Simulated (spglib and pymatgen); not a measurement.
**Al$_{2}$Si$_{2}$H$_{4}$O$_{9}$: a form to analyse**

Space group Cc (No. 9); a = 5.2306 Å, b = 9.0690 Å, c = 14.5325 Å, α = γ = 90.00°, β = 91.94°

```json
[
 {"atom": "Al", "site": "4a", "symmetry": "1", "x": "0.1162", "y": "0.3331", "z": "0.2311"},
 {"atom": "Al", "site": "4a", "symmetry": "1", "x": "0.1095", "y": "0.0015", "z": "0.7312"},
 {"atom": "Si", "site": "4a", "symmetry": "1", "x": "0.4407", "y": "0.0187", "z": "0.5410"},
 {"atom": "Si", "site": "4a", "symmetry": "1", "x": "0.4540", "y": "0.6527", "z": "0.0405"},
 {"atom": "H", "site": "4a", "symmetry": "1", "x": "0.0109", "y": "0.2374", "z": "0.6582"},
 {"atom": "H", "site": "4a", "symmetry": "1", "x": "0.2874", "y": "0.1647", "z": "0.8581"},
 {"atom": "H", "site": "4a", "symmetry": "1", "x": "0.2702", "y": "0.5171", "z": "0.3557"},
 {"atom": "H", "site": "4a", "symmetry": "1", "x": "0.3089", "y": "0.1668", "z": "0.3562"},
 {"atom": "O", "site": "4a", "symmetry": "1", "x": "0.4474", "y": "0.1826", "z": "0.4926"},
 {"atom": "O", "site": "4a", "symmetry": "1", "x": "0.1925", "y": "0.0663", "z": "0.9939"},
 {"atom": "O", "site": "4a", "symmetry": "1", "x": "0.1897", "y": "0.5711", "z": "0.0063"},
 {"atom": "O", "site": "4a", "symmetry": "1", "x": "0.4203", "y": "0.0293", "z": "0.6518"},
 {"atom": "O", "site": "4a", "symmetry": "1", "x": "0.4915", "y": "0.6622", "z": "0.1517"},
 {"atom": "O", "site": "4a", "symmetry": "1", "x": "0.4168", "y": "0.3555", "z": "0.1576"},
 {"atom": "O", "site": "4a", "symmetry": "1", "x": "0.3136", "y": "0.1408", "z": "0.7941"},
 {"atom": "O", "site": "4a", "symmetry": "1", "x": "0.3124", "y": "0.4719", "z": "0.2980"},
 {"atom": "O", "site": "4a", "symmetry": "1", "x": "0.2282", "y": "0.1649", "z": "0.2950"}
]
```

Primitive lattice vectors (Å):
```
 2.6153  -4.5345   0.0000
 2.6153   4.5345   0.0000
-0.4931   0.0000  14.5241
```

Problem. Give the reciprocal lattice vectors (with 2π) and the volume of the Brillouin zone.

Solution. rows in 1/Å:
```
 1.2012  -0.6928   0.0408
 1.2012   0.6928   0.0408
 0.0000   0.0000   0.4326
```

Zone volume 0.7201 Å⁻³.

Problem. How many irreducible k-points remain of a Γ-centred 7×7×3 mesh, with time reversal?

Solution. 44 of 147.

Structure: Materials Project mp-698132, relaxed with DFT. (spglib and pymatgen; tolerance 0.01 Å.)
